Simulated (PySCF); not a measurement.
Donors bound to Ga(CH3)3. Gas-phase values, no solvent. One relaxed conformer stands for each flexible species; it need not be the lowest. Strings in code marks are SMILES.

All values below come from PBE-D3(BJ)/def2-TZVP // PBE0-D3(BJ)/def2-SVP run with PySCF 2.14.0. All candidates: neutral, multiplicity 1. 

| Property | Value |
|---|---|
| HOMO–LUMO gap | 3.31 eV |
| dipole moment | 1.33 D |
| HOMO | -6.08 eV |

Task: Name which member has these values.
A. `N`
B. [Ga(CH3)3(CO)]
C. `CSC`
D. `CN(C)C`

Result: B, [Ga(CH3)3(CO)]. The others give `N`: 6.26 eV, 1.75 D, -6.07 eV; `CN(C)C`: 5.10 eV, 0.31 D, -4.74 eV; `CSC`: 5.04 eV, 1.51 D, -5.02 eV
